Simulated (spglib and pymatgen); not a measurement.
## CoSbS in P2₁3

Space group P2₁3 (No. 198); a = 5.810 Å, b = 5.810 Å, c = 5.810 Å, α = 90.00°, β = 90.00°, γ = 90.00°

```csv
atom,site,symmetry,x,y,z
Co,4a,.3.,0.0168,0.0168,0.0168
Sb,4a,.3.,0.3726,0.3726,0.3726
S,4a,.3.,0.6219,0.6219,0.6219
```

The cell is strained by +3 % along [001]; perpendicular directions and fractional coordinates are kept.

Task: What space group results, and how do the sites split?

Result: Orthorhombic, point group 222 (order 4, from 12), Pearson symbol oP12. Geometry alone; nothing is said of energy. Sites in one of the equivalent settings:

Space group P2₁2₁2₁ (No. 19); a = 5.810 Å, b = 5.810 Å, c = 5.984 Å, α = 90.00°, β = 90.00°, γ = 90.00°

```tsv
atom	site	symmetry	x	y	z
Co	4a	1	0.0168	0.0168	0.0168
Sb	4a	1	0.3726	0.3726	0.3726
S	4a	1	0.6219	0.6219	0.6219
```

Coordinates from mp-1102443 of the Materials Project (computed, not measured). (spglib and pymatgen; tolerance 0.01 Å.)
